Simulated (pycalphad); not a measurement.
Computed with pycalphad from the COST 507 light-alloy database (1999), at 1 atm. These are 1990s assessments: newer ones move some temperatures and phases. Phase fractions are per mole of atoms. Kinetics are ignored, which matters at the lower temperatures.

Q: Give the equilibrium state of Al-0.7522Li-0.48Cu (wt.%) at 475 K.

A: fcc, fraction 0.980, with 0.59 Li, <0.01 Cu wt.%; ALCULI_T2, fraction 0.018, with 9.0 Li, 28.4 Cu wt.%; ALLI, fraction 0.002, with 18.7 Li, no Cu wt.%.

Q: Give the equilibrium state of Al-0.7522Li-0.48Cu (wt.%) at 525 K.

A: fcc, fraction 0.983, with 0.62 Li, 0.02 Cu wt.%; ALCULI_T2, fraction 0.017, with 9.0 Li, 28.4 Cu wt.%.

Database names, with the compositions (at.%) that they take in these runs: ALCULI_T2: Al 57 Li 32 Cu 11; ALLI: Al 53 Li 47. An entry "none" or "no" means that the model of the phase leaves that element out.
